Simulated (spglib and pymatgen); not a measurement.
**SrLiAlF6: one structure**

```cif
data_Al2F12Li2Sr2
_chemical_formula_sum 'Li2 Sr2 Al2 F12'
_space_group_name_H-M_alt 'P-31c'
_space_group_IT_number 163
_space_group_name_Hall '-P 3 2c'
_cell_length_a 5.04038
_cell_length_b 5.04038
_cell_length_c 10.24660
_cell_angle_alpha 90.000
_cell_angle_beta 90.000
_cell_angle_gamma 120.000
loop_
_atom_site_label
_atom_site_type_symbol
_atom_site_symmetry_multiplicity
_atom_site_Wyckoff_symbol
_atom_site_fract_x
_atom_site_fract_y
_atom_site_fract_z
_atom_site_occupancy
Li1 Li 2 c 0.33333 0.66667 0.25000 1
Sr1 Sr 2 b 0.00000 0.00000 0.00000 1
Al1 Al 2 d 0.66667 0.33333 0.25000 1
F1 F 12 i 0.38607 0.02794 0.14895 1
```

Task: List the strongest reflections for Cu Kα radiation (λ = 1.54184 Å).

Result: Simulated powder pattern, Cu Kα, λ = 1.54184 Å (kinematic, ideal powder, no thermal factors, no anomalous dispersion; the 30 strongest lines at most, above 1 %, up to 2θ = 90°):

```tsv
2θ (°)	d (Å)	I/Imax (%)	hkl
20.34	4.365	24	(1 0 -1 0)
22.14	4.016	12	(1 0 -1 1)
26.83	3.323	100	(1 0 -1 2)
35.62	2.520	8.6	(1 1 -2 0)
39.86	2.261	37	(2 -1 -1 2)+(1 1 -2 2)
40.85	2.209	19	(1 0 -1 4)
41.37	2.183	14	(2 0 -2 0)
45.16	2.008	18	(2 0 -2 2)
50.82	1.797	40	(1 1 -2 4)+(2 -1 -1 4)
53.67	1.708	3.8	(0006)
55.30	1.661	2.5	(2 0 -2 4)
55.71	1.650	6.0	(2 1 -3 0)
57.99	1.590	8.3	(1 0 -1 6)
58.80	1.570	21	(2 1 -3 2)+(3 -1 -2 2)
63.99	1.455	13	(3 0 -3 0)
66.09	1.414	1.7	(1 1 -2 6)+(2 -1 -1 6)
67.53	1.387	6.2	(3 -1 -2 4)+(2 1 -3 4)
69.95	1.345	8.3	(2 0 -2 6)
74.01	1.281	1.8	(0008)
75.08	1.265	1.8	(3 0 -3 4)
75.44	1.260	1.7	(2 2 -4 0)
77.70	1.229	1.9	(1 0 -1 8)
78.10	1.224	2.7	(2 2 -4 2)+(4 -2 -2 2)
81.04	1.187	8.2	(3 -1 -2 6)+(2 1 -3 6)
81.74	1.178	9.4	(4 -1 -3 2)+(3 1 -4 2)
84.93	1.142	4.9	(2 -1 -1 8)+(1 1 -2 8)
85.97	1.131	6.8	(4 -2 -2 4)+(2 2 -4 4)
88.22	1.108	3.4	(3 0 -3 6)
88.51	1.105	2.0	(2 0 -2 8)
89.55	1.095	5.2	(3 1 -4 4)+(4 -1 -3 4)
```

Structure: Materials Project mp-6591, relaxed with DFT. Worked out with spglib and pymatgen to 0.01 Å.
